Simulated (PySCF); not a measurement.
Gas-phase reaction: H2Te + 2 CH3C(CH3)2CH3 = Te(CH3)2 + 2 C4H10 (n-butane)

Method: PySCF energies plus ideal-gas RRHO corrections (1 bar). † marks an energy on the PBE0/def2-TZVP geometry and frequencies; other levels use their own. All species are closed-shell singlets. Te: scalar-relativistic def2 core potential, no spin-orbit coupling.

PBE0/def2-TZVP gives ΔH°(298 K) = 21 kJ.

**Question.** What do PBE/def2-SVP, ωB97M-V/def2-TZVP†, LDA/def2-TZVP† give?

**Answer.** PBE/def2-SVP: 32 kJ; ωB97M-V/def2-TZVP†: 40 kJ; LDA/def2-TZVP†: 58 kJ. For scale, ΔH°(298 K) is 21 kJ at this level, 40 kJ at ωB97M-V/def2-TZVP†, and runs from -1 to 110 kJ over the 16 levels computed († marks an energy on the PBE0/def2-TZVP geometry).
